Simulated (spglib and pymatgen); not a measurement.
Simulated powder pattern, Cu Kα, λ = 1.54184 Å (kinematic, ideal powder, no thermal factors, no anomalous dispersion; the 14 strongest lines at most, above 1 %, up to 2θ = 90°):

```csv
2θ (°),I/Imax (%)
15.36,13
15.49,100
26.48,46
27.07,16
27.15,40
28.93,18
34.69,9.1
37.70,9.4
38.50,12
39.57,7.5
40.50,17
43.68,14
48.28,8.1
51.87,8.8
```

Problem. Which structure gives this pattern?
A) KTeO4, C2/c (No. 15), a = 8.2272 Å, b = 11.5361 Å, c = 5.1759 Å, α = γ = 90.00°, β = 126.80°
B) MgTeO4, P2/c (No. 13), a = 4.6921 Å, b = 5.5857 Å, c = 5.0304 Å, α = γ = 90.00°, β = 93.12°
C) Li6TeO6, R-3, hexagonal axes (No. 148), a = b = 7.8576 Å, c = 6.9297 Å, α = β = 90.00°, γ = 120.00°
D) Ho2TeO2, I4/mmm (No. 139), a = b = 3.8938 Å, c = 12.3762 Å, α = β = γ = 90.00°

Solution. A, KTeO4, C2/c (No. 15), a = 8.2272 Å, b = 11.5361 Å, c = 5.1759 Å, α = γ = 90.00°, β = 126.80°

Other candidates: Li6TeO6, DFT-relaxed, Materials Project mp-7941; MgTeO4, DFT-relaxed, Materials Project mp-1210588; Ho2TeO2, DFT-relaxed, Materials Project mp-1178173.

Coordinates from mp-729962 of the Materials Project (computed, not measured). Worked out with spglib and pymatgen to 0.01 Å.
